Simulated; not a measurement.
AlP in Fm-3m

```cif
data_Al4P4
_chemical_formula_sum 'Al4 P4'
_space_group_name_H-M_alt 'Fm-3m'
_space_group_IT_number 225
_space_group_name_Hall '-F 4 2 3'
_cell_length_a 5.06878
_cell_length_b 5.06878
_cell_length_c 5.06878
_cell_angle_alpha 90.000
_cell_angle_beta 90.000
_cell_angle_gamma 90.000
loop_
_atom_site_label
_atom_site_type_symbol
_atom_site_symmetry_multiplicity
_atom_site_Wyckoff_symbol
_atom_site_fract_x
_atom_site_fract_y
_atom_site_fract_z
_atom_site_occupancy
Al1 Al 4 b 0.50000 0.50000 0.50000 1
P1 P 4 a 0.00000 0.00000 0.00000 1
```

Question: Describe the stacking of atomic layers parallel to (111) and the surface mesh of an ideal cut.

Answer: Surface mesh 3.584 Å × 3.584 Å, angle 120.0°, area 11.13 Å². The stacking repeats (up to a lateral shift) every 2.926 Å. Layers (atoms within 0.1 Å grouped), per mesh:

| layer | height (Å) | atoms | gap to next (Å) |
|---|---|---|---|
| 1 | 0.00 | P | 1.46 |
| 2 | 1.46 | Al | 1.46 |

The structure was relaxed: PBE, not spin-polarised, no dispersion term. These elements were put into this structure type; it need not be a real phase. By spglib and pymatgen, symprec 0.01 Å.
